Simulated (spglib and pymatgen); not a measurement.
This cell was written in a non-standard basis with a shifted origin.

```cif
data_Cd2Cu4Tm4
_chemical_formula_sum 'Cd2 Cu4 Tm4'
_space_group_name_H-M_alt 'P 1'
_space_group_IT_number 1
_cell_length_a 8.23775
_cell_length_b 11.06084
_cell_length_c 3.65771
_cell_angle_alpha 109.311
_cell_angle_beta 116.361
_cell_angle_gamma 41.861
loop_
_space_group_symop_operation_xyz
  'x, y, z'
loop_
_atom_site_label
_atom_site_type_symbol
_atom_site_fract_x
_atom_site_fract_y
_atom_site_fract_z
_atom_site_occupancy
Cd1 Cd 0.75452 0.03903 0.02687 1
Cd2 Cd 0.75452 0.53903 0.52687 1
Cu1 Cu 0.49528 0.41865 0.14725 1
Cu2 Cu 0.25452 0.15941 0.64725 1
Cu3 Cu 0.01376 0.65941 0.90649 1
Cu4 Cu 0.25452 0.91865 0.40649 1
Tm1 Tm 0.25452 0.71286 0.70070 1
Tm2 Tm 0.90686 0.21286 0.85304 1
Tm3 Tm 0.25452 0.36520 0.35304 1
Tm4 Tm 0.60218 0.86520 0.20070 1
```

Problem. Find the space group, the conventional cell and the occupied Wyckoff positions.

Solution. Tetragonal, point group 4/mmm, Pearson symbol tP10; the primitive cell holds 10 atoms. Sites, in one of the equivalent choices of origin:

Space group P4/mbm (No. 127); a = 7.381 Å, b = 7.381 Å, c = 3.658 Å, α = 90.00°, β = 90.00°, γ = 90.00°

| atom | site | symmetry | x | y | z |
|---|---|---|---|---|---|
| Tm | 4h | m.2m | 0.3262 | 0.1738 | 0.5000 |
| Cd | 2a | 4/m.. | 0.0000 | 0.0000 | 0.0000 |
| Cu | 4g | m.2m | 0.1204 | 0.3796 | 0.0000 |

The structure is the DFT-relaxed one (GGA, GGA+U or r2SCAN) of Materials Project entry mp-1205861. Worked out with spglib and pymatgen to 0.01 Å.
